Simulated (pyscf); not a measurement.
PySCF, gas phase, ωB97X-D3(BJ)/def2-SVP geometries. MP2 and CC: frozen core, UHF for open shells. ΔMP2 is the change of the MP2 total energy from the triple- to the quadruple-zeta basis.

Estimate the classical barrier height and the reaction energy of •H₂Si–Cl + water (H₂O) → HO–SiH₂–Cl + H atom (H•) at CCSD(T)/def2-TZVPP + ΔMP2(QZVPP). The step runs on the doublet surface, breaks H–O and forms O–Si; take the separated reactants as zero.

ΔE‡ = 25.9 kcal/mol, ΔE = -6.6 kcal/mol. Zero-point energy shifts the barrier by -1.1 kcal/mol. It is a substitution at O, with an imaginary mode of 1179i cm⁻¹. At the saddle there is also a short H–Si contact that neither side keeps. The same reactants have a lower exit, to HO–SiH₂• + HCl (barrier +13.0 kcal/mol at ωB97M-D3(BJ), against +22.2 kcal/mol here). This is the saddle that the search found; another between the same sides may lie lower. The angle at the attacked O is 56° (front-side attack). The CCSD(T) − MP2 part came from the unnamed code, without density fitting, on the same reference.
